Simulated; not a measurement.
Slip systems of KCl (rock salt). Tilted periodic cells with one fault, atoms relaxed along the normal alone, height of the stack held; peaks read from 12 or 18 points a line.

Candidates: {100}, gap 3.19 Å, along <100>; {100}, gap 3.19 Å, along 1/2<110>; {111}, gap 1.84 Å, along 1/2<110>; {111}, gap 1.84 Å, along 1/2<112>. No spin-orbit coupling.

Problem. Put the candidates in order of highest fault energy, lowest first, for PBE.

Solution. {100}, gap 3.19 Å, along 1/2<110> (0.24 J/m²), {111}, gap 1.84 Å, along 1/2<110> (0.34 J/m²), {100}, gap 3.19 Å, along <100> (0.42 J/m²), {111}, gap 1.84 Å, along 1/2<112> (0.47 J/m²)
